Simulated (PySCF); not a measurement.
Gas-phase reaction: 2 Sb(CH3)3 + 2 Sb → 4 SbH3 + C6H6

Computed with PySCF and rigid-rotor harmonic-oscillator thermochemistry at 1 bar. † marks an energy on the PBE0/def2-TZVP geometry and frequencies; other levels use their own. MP2 freezes the core. Open shells (unrestricted): Sb (multiplicity 4); the rest are closed-shell singlets. B3LYP is the form with VWN-RPA correlation. Sb: scalar-relativistic def2 core potential, no spin-orbit coupling. MP2 isn't extrapolated to the basis-set limit; its ΔH°(298 K) is 89.0 kJ in def2-SVP and 122.8 kJ in def2-TZVPP. The harmonic model lacks anharmonicity and excited electronic states, which grow with temperature; levels with a mode under 35 cm⁻¹ are left out. Soft modes under 120 cm⁻¹ make the harmonic entropy rough for Sb(CH3)3.

| level | ΔE electronic, kJ | ΔH°(298 K), kJ | ΔS°(298 K), J/K | ΔG°(1000 K), kJ |
|---|---|---|---|---|
| B3LYP/def2-TZVP† | 66 | -41 | 123 | -153 |
| HF/def2-TZVP† | 337 | 230 | 123 | 118 |
| MP2/def2-SVP† | 196 | 89 | 123 | -23 |
| MP2/def2-TZVPP† | 230 | 123 | 123 | 11 |
| PBE/def2-TZVP† | 76 | -31 | 123 | -143 |
| PBE0/def2-TZVP | 129 | 22 | 123 | -90 |
| r2SCAN/def2-TZVP† | 127 | 20 | 123 | -92 |
| LDA/def2-TZVP† | -31 | -138 | 123 | -250 |
| ωB97M-V/def2-TZVP† | 130 | 23 | 123 | -89 |
| ωB97X-V/def2-TZVP† | 92 | -15 | 123 | -127 |
ΔH° is lowest at LDA/def2-TZVP† and highest at HF/def2-TZVP†. No reference value is set beside these.
